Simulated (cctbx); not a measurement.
# Interatomic vectors of Ba2Sr2FeRuO8

Space group Cmmm (no. 65), a = 5.8340 Å, b = 13.2060 Å, c = 5.6030 Å, α = 90.00°, β = 90.00°, γ = 90.00°, content Ba4 Ru2 Sr4 Fe2 O16.

Simulated single-crystal data (cctbx): Ag Kα, λ = 0.56087 Å, to d = 0.77 Å, 50 % of the full sphere, strongest reflection 5000 counts, noise from counting, a 3 % proportional error and a noise floor of 8 counts (s.d.); no absorption, some extinction.

Patterson synthesis, origin scaled to 1000:

```text
Patterson group C m m m
      u       v       w   height  length (A)
  0.000   0.000   0.000   1000.0     0.00
  0.000   0.500   0.500    909.5     7.17
  0.000   0.149   0.500    462.4     3.42
  0.000   0.351   0.000    427.6     4.64
  0.000   0.298   0.000    376.8     3.94
  0.000   0.202   0.500    342.2     3.87
  0.249   0.146   0.250    133.2     2.79
  0.000   0.000   0.500    112.4     2.80
  0.000   0.500   0.000    109.7     6.60
  0.249   0.000   0.250     96.6     2.02
  0.000   0.306   0.500     52.5     4.92
  0.000   0.193   0.000     50.4     2.55
  0.129   0.322   0.147     30.4     4.40
  0.130   0.178   0.354     29.7     3.16
```

Q: Assign the vectors.

A peak at u stands for all pairs with xi − xj = u, with weight Σ ZiZj against Σ Z² = 24568 at the origin. Peak heights follow these weights only roughly, since form factors, motion and series ripples differ, all vectors within 0.55 Å of a peak are counted as merged into it though the farther ones add only part of their weight, and F(000) is left out, which lowers the whole map:

| u | v | w | shortest length (Å) | height | 1000 ΣZiZj/ΣZ² | pairs in the cell |
| --- | --- | --- | --- | --- | --- | --- |
| 0.000 | 0.500 | 0.500 | 4.04 | 910 | 921 | 8 × Ba–Sr, 4 × Ru–Fe, 16 × O–O |
| 0.000 | 0.149 | 0.500 | 3.42 | 462 | 572 | 4 × Ba–Ru, 4 × Sr–Fe, 4 × O–O |
| 0.000 | 0.351 | 0.000 | 3.52 | 428 | 520 | 4 × Ru–Sr, 4 × Ba–Fe, 4 × O–O |
| 0.000 | 0.298 | 0.000 | 3.94 | 377 | 383 | 2 × Ba–Ba, 2 × Sr–Sr, 4 × O–O |
| 0.000 | 0.202 | 0.500 | 3.87 | 342 | 357 | 4 × Ba–Sr, 4 × O–O |
| 0.249 | 0.146 | 0.250 | 2.79 | 133 | 143 | 4 × Ba–O, 4 × Sr–O, 8 × O–O |
| 0.000 | 0.000 | 0.500 | 2.80 | 112 | 266 | 8 × Ba–O, 8 × Sr–O, 8 × O–O |
| 0.000 | 0.500 | 0.000 | 2.92 | 110 | 266 | 8 × Ba–O, 8 × Sr–O, 8 × O–O |
| 0.249 | 0.000 | 0.250 | 2.02 | 97 | 91 | 4 × Ru–O, 4 × Fe–O |
| 0.000 | 0.306 | 0.500 | 4.79 | 52 | 214 | 4 × Ba–O, 4 × Ru–O, 4 × Sr–O, 4 × Fe–O |

The table stops at ten peaks or at a height of 45, below which ripples compete. In the model behind the data Ba, the heaviest element, has 1 independent site: (1/2, 0.1481, 0), up to an allowed shift of origin; the Ba–Ba vectors are differences of these positions and their symmetry mates. The whole model:

| atom | mult. | x | y | z | Ueq (Å²) |
| --- | --- | --- | --- | --- | --- |
| Ba1 | 4 | 1/2 | 0.1481 | 0 | 0.0027 |
| Ru1 | 2 | 1/2 | 0 | 1/2 | 0.0035 |
| Sr1 | 4 | 0 | 0.1455 | 1/2 | 0.0052 |
| Fe1 | 2 | 0 | 0 | 0 | 0.0052 |
| O1 | 4 | 1/2 | 0.3383 | 0 | 0.0076 |
| O2 | 4 | 0 | 0.3408 | 1/2 | 0.0082 |
| O3 | 8 | 0.7495 | 0 | 0.7389 | 0.0050 |

This is a model crystal, built by substitution and not relaxed, with assumed displacement parameters.

Measured cost: 0.24 s on 1 thread of Arm Neoverse V2, shared host (cctbx, Patterson map, Ba2Sr2FeRuO8).

[Logs are printed without paths, hosts, clocks, repeated set-up lines and the standing remarks that a program may print on its own settings, such as how far it seeks lower states.]
